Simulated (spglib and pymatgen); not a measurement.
Space group P6₃/mmc (No. 194); a = b = 4.8917 Å, c = 8.0761 Å, α = β = 90.00°, γ = 120.00°

| atom | site | symmetry | x | y | z |
|---|---|---|---|---|---|
| Sc | 4f | 3m. | 0.6667 | 0.3333 | 0.0663 |
| Mn | 6h | mm2 | 0.1757 | 0.3515 | 0.2500 |
| Si | 2a | -3m. | 0.0000 | 0.0000 | 0.0000 |

The cell is strained by +3 % along [001]; perpendicular directions and fractional coordinates are kept.

Question: What space group results, and how do the sites split?

Answer: Hexagonal, point group 6/mmm (order 24, from 24), Pearson symbol hP12. Sites in one of the equivalent settings:

Space group P6₃/mmc (No. 194); a = b = 4.892 Å, c = 8.318 Å, α = β = 90.00°, γ = 120.00°

| atom | site | symmetry | x | y | z |
|---|---|---|---|---|---|
| Sc | 4f | 3m. | 0.6667 | 0.3333 | 0.0663 |
| Mn | 6h | mm2 | 0.1757 | 0.3515 | 0.2500 |
| Si | 2a | -3m. | 0.0000 | 0.0000 | 0.0000 |

The structure is the DFT-relaxed one (GGA, GGA+U or r2SCAN) of Materials Project entry mp-1209009. Worked out with spglib and pymatgen to 0.01 Å.
